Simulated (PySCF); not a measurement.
Gas-phase reaction: SnH4 + 3 O = Sn(OH)2 + H2O

Method: PySCF energies (xtb for GFN2) plus ideal-gas RRHO corrections (1 bar). † marks an energy on the PBE0/def2-TZVP geometry and frequencies; other levels use their own. Open shells (unrestricted): O (multiplicity 3, electronic degeneracy 9); the rest are closed-shell singlets. GFN2 has no spin-polarisation term. Spin-orbit splitting is ignored; it lowers the true energy and changes the entropy of O. Sn: scalar-relativistic def2 core potential, no spin-orbit coupling. Sn(OH)2: computed as isolated molecules; such fragments, hydroxides, amides, oligomers or adducts are transient or little studied in the gas. The harmonic model lacks anharmonicity and excited electronic states, which grow with temperature; levels with a mode under 35 cm⁻¹ are left out. Internal rotation in Sn(OH)2 is treated as a harmonic vibration of one conformer, which makes the entropy rough.

ΔH° and ΔS° at 298 K: GFN2-xTB -2548 kJ, -218 J/K; HF/def2-TZVP† -817 kJ, -230 J/K; M06-2X/def2-TZVP† -1533 kJ, -230 J/K; PBE/def2-SVP -1549 kJ, -229 J/K; PBE0/def2-QZVP† -1496 kJ, -230 J/K.

With the heat capacities included, give log10 K (1 bar) at 500, 600, 800, 1000, 1400 K from GFN2-xTB, HF/def2-TZVP†, M06-2X/def2-TZVP†, PBE/def2-SVP, PBE0/def2-QZVP†.


```
T (K)  GFN2-xTB  HF/def2-TZVP†  M06-2X/def2-TZVP†  PBE/def2-SVP  PBE0/def2-QZVP†
-----  --------  -------------  -----------------  ------------  ---------------
500       254.8           73.3              148.1         149.8            144.2
600       210.4           59.0              121.3         122.7            118.1
800       154.9           41.1               87.9          88.9             85.5
1000      121.5           30.3               67.7          68.6             65.8
1400       83.3           17.9               44.7          45.3             43.3
```
